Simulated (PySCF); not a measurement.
Gas-phase reaction: 2 GeHCl3 + H2 = 2 GeH2 + 6 Cl

Computed with PySCF and rigid-rotor harmonic-oscillator thermochemistry at 1 bar. † marks an energy on the PBE0/def2-TZVP geometry and frequencies; other levels use their own. MP2 freezes the core. 6-31G* has spherical d functions here. Open shells (unrestricted): Cl (multiplicity 2, electronic degeneracy 6); the rest are closed-shell singlets. Spin-orbit splitting is ignored; it lowers the true energy and changes the entropy of Cl. B3LYP is the form with VWN-RPA correlation. Ge: all electrons, no relativistic terms. GeH2: computed as isolated molecules; such fragments, hydroxides, amides, oligomers or adducts are transient or little studied in the gas. MP2 isn't extrapolated to the basis-set limit; its ΔH°(298 K) is 1898.3 kJ in def2-SVP and 2067.9 kJ in def2-TZVPP. The harmonic model lacks anharmonicity and excited electronic states, which grow with temperature; levels with a mode under 35 cm⁻¹ are left out.

```
level              ΔE electronic, kJ  ΔH°(298 K), kJ  ΔS°(298 K), J/K  ΔG°(1600 K), kJ
-----------------  -----------------  --------------  ---------------  ---------------
B3LYP/6-31G*                    1814            1794              657              752
B3LYP/def2-TZVP†                1867            1847              661              799
BLYP/def2-TZVP†                 1837            1816              661              769
HF/6-31G*                       1404            1383              666              325
HF/def2-TZVP†                   1502            1482              661              434
M06-2X/def2-TZVP†               2048            2027              661              979
MP2/def2-SVP†                   1919            1898              661              851
PBE/def2-SVP                    2005            1985              656              946
PBE0/def2-SVP†                  1969            1949              661              901
PBE0/def2-TZVP                  1996            1975              661              928
LDA/def2-TZVP†                  2315            2294              661             1247
```
ΔH° is lowest at HF/6-31G* and highest at LDA/def2-TZVP†. No reference value is set beside these.
